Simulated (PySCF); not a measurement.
Gas-phase reaction: 2 SnH2Cl2 → SnHCl3 + SnH2 + HCl

Computed with PySCF and rigid-rotor harmonic-oscillator thermochemistry at 1 bar. † marks an energy on the PBE0/def2-TZVP geometry and frequencies; other levels use their own. MP2 and CCSD(T) freeze the core. All species are closed-shell singlets. Sn: scalar-relativistic def2 core potential, no spin-orbit coupling. SnH2Cl2, SnHCl3, SnH2: computed as isolated molecules; such fragments, hydroxides, amides, oligomers or adducts are transient or little studied in the gas. MP2 isn't extrapolated to the basis-set limit. CCSD(T) isn't extrapolated to the basis-set limit.

MP2/def2-TZVPP† gives ΔH°(298 K) = 167 kJ.

What do ωB97M-V/def2-TZVP†, PBE/def2-SVP, CCSD(T)/def2-TZVPP† give?

ωB97M-V/def2-TZVP†: 168 kJ; PBE/def2-SVP: 157 kJ; CCSD(T)/def2-TZVPP†: 162 kJ. For scale, ΔH°(298 K) is 167 kJ at this level, 168 kJ at ωB97M-V/def2-TZVP†, and runs from 50 to 186 kJ over the 18 levels computed.
